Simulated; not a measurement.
DFT, PBE, plane waves, the program's default PAW files: Rb3AlF6, atoms displaced (from the phase in space group 225, mp-1113633) (F6AlRb3), 10 atoms. Basis and mesh were picked for this test and aren't claimed converged.

```json
{
  "cell": "6.25, 6.25, 6.25 Å; 60, 60, 60°",
  "distance_to_the_nearest_atom": "1.77 to 3.11 Å",
  "task": "single point",
  "k mesh": "6×6×6",
  "hamiltonian.xc": "pbe",
  "kind_of_files": "paw",
  "scf.occupations.method": "fermi_dirac",
  "scf.occupations.width": "0.05 eV",
  "output.forces": "true",
  "binding of workers (--pin)": "off",
  "k-point pools (--kpoint-pools)": "1",
  "memory maximum (--max-ram)": "8GiB",
  "accuracy": "medium (default)",
  "basis.precision": "auto (default)",
  "basis.xc_grid": "2 (default)",
  "scf.mixing.algorithm": "auto (default)",
  "scf.mixing.preconditioner": "auto (default)",
  "scf.convergence.dr2_threshold": "1.72973e-07 (default)",
  "scf.lower_state_search": "light (default)",
  "k-points after symmetry": "112",
  "bands_at_the_start": "46",
  "electrons": "72",
  "plane waves at Γ": "3383",
  "cutoff (eV)": "420",
  "FFT grid": "45×45×45",
  "symmetry_operations": "1"
}
```

One run each.

All on 4 threads. Base settings, kept where nothing else is said: scf.eigensolver.kind = auto (default), scf.eigensolver.mixed_precision = false (default), scf.eigensolver.cushion = auto (default), scf.eigensolver.full_accuracy = false (default), scf.algorithm = auto (default) (scf.eigensolver.max_subspace_factor, scf.eigensolver.real_solve not set). The settings tried:
- scf.algorithm = density_mixing
- scf.eigensolver.mixed_precision = true
- scf.eigensolver.kind = davidson, scf.eigensolver.mixed_precision = true
- scf.eigensolver.kind = davidson, scf.eigensolver.cushion = true
- scf.algorithm = direct_min
- scf.eigensolver.kind = davidson, scf.eigensolver.max_subspace_factor = 2
- scf.eigensolver.kind = davidson, scf.eigensolver.max_subspace_factor = 6
- the base settings
- scf.eigensolver.full_accuracy = true
- scf.eigensolver.kind = davidson
- scf.eigensolver.real_solve = false

Question: Predict which of these converge in the fewest applications of H to a band.

Answer: Fewest applications of H to a band, with those close behind: scf.eigensolver.real_solve = false (89928); the base settings (90017); scf.algorithm = density_mixing (90017). Most among those that reach the base run's result: scf.algorithm = direct_min (212811). All converged.

```csv
setting,applications of H to a band,"SCF iterations (all cycles of the run, searches included)",end
scf.eigensolver.real_solve = false,89928,7,converged
the base settings,90017,7,converged
scf.algorithm = density_mixing,90017,7,converged
"scf.eigensolver.kind = davidson, scf.eigensolver.max_subspace_factor = 6",110732,6,converged
scf.eigensolver.kind = davidson,114433,6,converged
"scf.eigensolver.kind = davidson, scf.eigensolver.mixed_precision = true",116041,6,converged
scf.eigensolver.mixed_precision = true,116041,6,converged
"scf.eigensolver.kind = davidson, scf.eigensolver.cushion = true",122669,6,converged
"scf.eigensolver.kind = davidson, scf.eigensolver.max_subspace_factor = 2",128011,6,converged
scf.eigensolver.full_accuracy = true,164602,6,converged
scf.algorithm = direct_min,212811,5,converged
```

An iteration's cost differs between solvers, so these counts don't give the time.

Keys are those of the program.
